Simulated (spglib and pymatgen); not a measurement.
# YbGa7Au3: one structure

A powder of YbGa₇Au₃ is trigonal.

Simulated powder pattern, Cu Kα, λ = 1.54184 Å (kinematic, ideal powder, no thermal factors, no anomalous dispersion; the 18 strongest lines at most, above 1 %, up to 2θ = 90°):

| 2θ (°) | I/Imax (%) |
|---|---|
| 24.93 | 100 |
| 25.02 | 12 |
| 30.07 | 14 |
| 33.23 | 45 |
| 33.41 | 32 |
| 35.91 | 30 |
| 37.28 | 40 |
| 37.73 | 60 |
| 44.01 | 70 |
| 45.75 | 56 |
| 45.80 | 33 |
| 48.98 | 12 |
| 51.14 | 9.8 |
| 60.74 | 27 |
| 65.27 | 19 |
| 65.44 | 35 |
| 72.48 | 15 |
| 80.58 | 12 |

**Question.** What lattice and cell parameters give these lines?

**Answer.** Centring R, a = b = 8.2597 Å, c = 21.3569 Å, α = β = 90.00°, γ = 120.00°. Lines: 24.93° (1 1 -2 3), 25.02° (0006), 30.07° (0 2 -2 4), 33.23° (1 1 -2 6), 33.41° (2 1 -3 1), 35.91° (0 1 -1 8), 37.28° (2 1 -3 4), 37.73° (3 0 -3 0), 44.01° (1 1 -2 9), 45.75° (2 2 -4 3), 45.80° (0 3 -3 6)+(3 0 -3 6), 48.98° (1 3 -4 4), 51.14° (2 2 -4 6), 60.74° (4 1 -5 3)+(1 4 -5 3), 65.27° (1 4 -5 6)+(4 1 -5 6), 65.44° (3 0 -3 12)+(0 3 -3 12), 72.48° (4 1 -5 9)+(1 4 -5 9), 80.58° (6 0 -6 0). The structure behind the pattern has space group R-3c, hexagonal axes (No. 167); the lines alone need not fix it.

The structure is the DFT-relaxed one (GGA, GGA+U or r2SCAN) of Materials Project entry mp-17668. Worked out with spglib and pymatgen to 0.01 Å.
